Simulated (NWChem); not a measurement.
Species: CH3AlClI; SMILES [CH3][Al]([I])[Cl]

```xyz
7

Al    -0.4496     1.0599     0.0051
Cl     1.1376     2.4411    -0.0010
I      0.1546    -1.3341    -0.0001
C     -2.2872     1.6690    -0.0012
H     -2.9973     0.8504     0.1884
H     -2.5299     2.1137    -0.9811
H     -2.4384     2.4544     0.7569
```
Atoms are numbered in this order, from 1.

All runs: NWChem. Pople sets run with spherical d functions. Structure relaxed at the PBE0/def2-SVP (def2 core potentials past Kr) level. Total energies compare along this basis series because the functional is fixed.

```tsv
level	basis functions	energy (Ha)	highest occupied level (eV)	orbital gap (eV)	dipole (D)	relative time
PBE/STO-3G, non-relativistic	53	-7586.1015	-3.94	5.72	2.76	1
PBE/3-21G, non-relativistic	72	-7627.9119	-6.67	4.49	2.62	1
PBE/6-311G**, non-relativistic	150	-7661.2442	-6.77	4.66	2.14	5
```

The last column is a rough cost ratio, cheapest run = 1.
